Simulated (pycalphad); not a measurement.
All values are pycalphad results on the COST 507 light-alloy database (1999) (1 atm), not direct measurements. The database dates from 1999; later assessments differ in places, in temperatures and in the compounds included. Phase fractions are per mole of atoms.

**Question.** Give the equilibrium state of Al-31.4Sn (at.%) at 560 K.

**Answer.** fcc, fraction 0.673, with 0.01 Sn at.%; liquid, fraction 0.327, with 96.1 Sn at.%.

**Question.** Give the equilibrium state of Al-31.4Sn (at.%) at 420 K.

**Answer.** 
```
T = 420.00 K, P = 101325 Pa, N = 1 mol of atoms
G = -15475 J/mol, H = 3206 J/mol, S = 44.48 J/(mol K)  (SER reference)
chemical potentials (J/mol): Al -12435, Sn -22116
phase             fraction      x(Al)      x(Sn)
FCC_A1              0.6850     1.0000   3.64e-06
BCT_A5              0.3150     0.0031     0.9969
```

FCC_A1 is fcc; BCT_A5 is bct (Sn).
